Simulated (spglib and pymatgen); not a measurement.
Space group P2₁/m (No. 11); a = 5.1791 Å, b = 6.4406 Å, c = 9.0214 Å, α = γ = 90.00°, β = 90.12°

```tsv
atom	site	symmetry	x	y	z
Na	4f	1	0.7686	0.0063	0.2426
Cu	2e	m	0.2214	0.7500	0.3564
P	2e	m	0.2936	0.2500	0.4252
C	2e	m	0.2721	0.7500	0.0744
O	2e	m	0.7162	0.2500	0.0651
O	2e	m	0.0535	0.7500	0.1450
O	2e	m	0.4741	0.7500	0.1596
O	4f	1	0.2104	0.0594	0.3311
O	2e	m	0.1654	0.2500	0.5795
O	2e	m	0.5944	0.2500	0.4460
```

Question: List all atoms of the conventional cell.

Answer: 24 atoms, in fractional coordinates:

```csv
atom,x,y,z
Na,0.2314,0.5063,0.7574
Na,0.2314,0.9937,0.7574
Na,0.7686,0.0063,0.2426
Na,0.7686,0.4937,0.2426
Cu,0.2214,0.7500,0.3564
Cu,0.7786,0.2500,0.6436
P,0.2936,0.2500,0.4252
P,0.7064,0.7500,0.5748
C,0.2721,0.7500,0.0744
C,0.7279,0.2500,0.9256
O,0.2838,0.7500,0.9349
O,0.7162,0.2500,0.0651
O,0.0535,0.7500,0.1450
O,0.9465,0.2500,0.8550
O,0.4741,0.7500,0.1596
O,0.5259,0.2500,0.8404
O,0.2104,0.0594,0.3311
O,0.2104,0.4406,0.3311
O,0.7896,0.5594,0.6689
O,0.7896,0.9406,0.6689
O,0.1654,0.2500,0.5795
O,0.8346,0.7500,0.4205
O,0.4056,0.7500,0.5540
O,0.5944,0.2500,0.4460
```

The structure is the DFT-relaxed one (GGA, GGA+U or r2SCAN) of Materials Project entry mp-767534. (spglib and pymatgen; tolerance 0.01 Å.)
